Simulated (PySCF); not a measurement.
BCl₂H₃O₂Si, SMILES OB(O)[SiH](Cl)Cl. Coordinates come from a B3LYP-D3(BJ)/def2-SVP optimisation. This is a generated structure with no PubChem entry under its InChIKey; it may be hypothetical. Other conformers were not sampled.

Task: Give the equilibrium geometry at B3LYP-D3(BJ)/def2-SVP (PySCF confirms it by a frequency run) as Cartesian coordinates in Å. (Estimate from the structure and the level; the computed values follow.)

Result: This is not unique; one that fits is 
```xyz
9

Si    -0.4013    -0.5100     0.2856
Cl    -0.8171     1.1330     1.5334
Cl    -1.6097    -0.3881    -1.4020
B      1.5544    -0.2661    -0.1991
O      2.2095     0.8588     0.1851
O      2.1842    -1.2248    -0.9167
H     -0.8069    -1.7297     1.0278
H      1.6527     1.4619     0.7002
H      3.1060    -0.9964    -1.1125
```
Charge 0, spin multiplicity 1.
